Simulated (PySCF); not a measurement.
Gas-phase reaction: InH₃ + 2 InCH₃ → 2 CH₃ + 3 InH

Computed with PySCF (xtb for GFN2) and rigid-rotor harmonic-oscillator thermochemistry at 1 bar. † marks an energy on the PBE0/def2-TZVP geometry and frequencies; other levels use their own. Open shells (unrestricted): CH₃ (multiplicity 2); the rest are closed-shell singlets. GFN2 has no spin-polarisation term. In: scalar-relativistic def2 core potential, no spin-orbit coupling. InH₃, InCH₃, InH: computed as isolated molecules; such fragments, hydroxides, amides, oligomers or adducts are transient or little studied in the gas.

```
level               ΔH°(298 K), kJ
------------------  --------------
BLYP/def2-TZVP†                323
GFN2-xTB                       318
HF/def2-TZVP†                  210
PBE0/def2-QZVP†                379
r2SCAN/def2-TZVP†              ___
LDA/def2-TZVP†                 ___
ωB97M-V/def2-TZVP†             ___
```

Q: Fill in the missing entries.

A: 
- r2SCAN/def2-TZVP†, ΔH°(298 K), kJ: 363
- LDA/def2-TZVP†, ΔH°(298 K), kJ: 495
- ωB97M-V/def2-TZVP†, ΔH°(298 K), kJ: 396
